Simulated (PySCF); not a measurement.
Gas-phase reaction: Mo₂O₆ + 4 ClO ⇌ 2 MoO₂Cl₂ + 6 O

Computed with PySCF and rigid-rotor harmonic-oscillator thermochemistry at 1 bar. † marks an energy on the PBE0/def2-TZVP geometry and frequencies; other levels use their own. Open shells (unrestricted): ClO (multiplicity 2, electronic degeneracy 4), O (multiplicity 3, electronic degeneracy 9); the rest are closed-shell singlets. Spin-orbit splitting is ignored; it lowers the true energy and changes the entropy of ClO, O. B3LYP is the form with VWN-RPA correlation. Mo: scalar-relativistic def2 core potential, no spin-orbit coupling. The harmonic model lacks anharmonicity and excited electronic states, which grow with temperature; levels with a mode under 35 cm⁻¹ are left out. Soft modes under 120 cm⁻¹ make the harmonic entropy rough for Mo₂O₆, MoO₂Cl₂.

```json
[
 {"level": "B3LYP/def2-TZVP†", "ΔE electronic, kJ": "1022", "ΔH°(298 K), kJ": "1008", "ΔS°(298 K), J/K": "357", "ΔG°(600 K), kJ": "790"},
 {"level": "PBE/def2-SVP", "ΔE electronic, kJ": "1191", "ΔH°(298 K), kJ": "1179", "ΔS°(298 K), J/K": "354", "ΔG°(600 K), kJ": "963"},
 {"level": "PBE0/def2-QZVP†", "ΔE electronic, kJ": "1019", "ΔH°(298 K), kJ": "1005", "ΔS°(298 K), J/K": "357", "ΔG°(600 K), kJ": "787"},
 {"level": "PBE0/def2-SVP†", "ΔE electronic, kJ": "884", "ΔH°(298 K), kJ": "870", "ΔS°(298 K), J/K": "357", "ΔG°(600 K), kJ": "651"},
 {"level": "PBE0/def2-TZVP", "ΔE electronic, kJ": "999", "ΔH°(298 K), kJ": "985", "ΔS°(298 K), J/K": "357", "ΔG°(600 K), kJ": "767"},
 {"level": "r2SCAN/def2-TZVP†", "ΔE electronic, kJ": "1065", "ΔH°(298 K), kJ": "1051", "ΔS°(298 K), J/K": "357", "ΔG°(600 K), kJ": "833"},
 {"level": "ωB97M-V/def2-TZVP†", "ΔE electronic, kJ": "1010", "ΔH°(298 K), kJ": "996", "ΔS°(298 K), J/K": "357", "ΔG°(600 K), kJ": "777"}
]
```
ΔH° is lowest at PBE0/def2-SVP† and highest at PBE/def2-SVP. No reference value is set beside these.
